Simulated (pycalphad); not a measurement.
CALPHAD calculation (pycalphad, COST 507 light-alloy database (1999)), 1 atm. These are 1990s assessments: newer ones move some temperatures and phases. Kinetics are ignored, which matters at the lower temperatures.

Question: How does the equilibrium phase assembly of Ti-1.2Ta (at.%) change on cooling from 2577 °C to 227 °C?

Answer: 
```json
[
 {"T (°C)": "1683.4", "phases above": "liquid", "phases below": "bcc + liquid"},
 {"T (°C)": "1677.7", "phases above": "bcc + liquid", "phases below": "bcc"},
 {"T (°C)": "863.1", "phases above": "bcc", "phases below": "bcc + hcp"},
 {"T (°C)": "830.2", "phases above": "bcc + hcp", "phases below": "hcp"},
 {"T (°C)": "332.6", "phases above": "hcp", "phases below": "bcc + hcp"}
]
```
Changes were sought between steps of 50 K, so a narrower field can be missed.
